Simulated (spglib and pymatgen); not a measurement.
## Ho(SiRh)2: one structure

Space group I4/mmm (No. 139); a = b = 4.029 Å, c = 9.923 Å, α = β = γ = 90.00°

```
atom  site  symmetry       x       y       z
----  ----  --------  ------  ------  ------
Ho      2a     4/mmm  0.0000  0.0000  0.0000
Si      4e       4mm  0.0000  0.0000  0.3785
Rh      4d      -4m2  0.0000  0.5000  0.2500
```

**Question.** Which reflections appear in the electron diffraction pattern down [001]?

**Answer.** one of each Friedel pair, out to 0.99 1/Å (kinematic intensities, thin crystal, no double diffraction; above 0.5 % of the strongest):

| hkl | g (1/Å) | d (Å) | I (%) |
|---|---|---|---|
| 110 | 0.351 | 2.849 | 0.9 |
| 1 -1 0 | 0.351 | 2.849 | 0.9 |
| 200 | 0.496 | 2.015 | 100 |
| 020 | 0.496 | 2.015 | 100 |
| 220 | 0.702 | 1.425 | 49 |
| 2 -2 0 | 0.702 | 1.425 | 49 |
| 400 | 0.993 | 1.007 | 21 |
| 040 | 0.993 | 1.007 | 21 |

The structure is the DFT-relaxed one (GGA, GGA+U or r2SCAN) of Materials Project entry mp-3895. Worked out with spglib and pymatgen to 0.01 Å.
